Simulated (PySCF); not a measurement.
```xyz
4

Br     2.1082    -0.1802    -0.1888
Si     0.0018     0.0011     0.5467
Br    -0.8993     1.9159    -0.1832
Br    -1.2107    -1.7368    -0.1747
```

Charge 0, multiplicity 2.

Task: Give the Mulliken and meta-Löwdin atomic charges from PySCF with PBE-D3(BJ)/def2-TZVP.

Result: 
```csv
atom,Mulliken (e),meta-Löwdin (e)
Br1,-0.13,-0.17
Si2,0.38,0.52
Br3,-0.13,-0.17
Br4,-0.13,-0.17
```
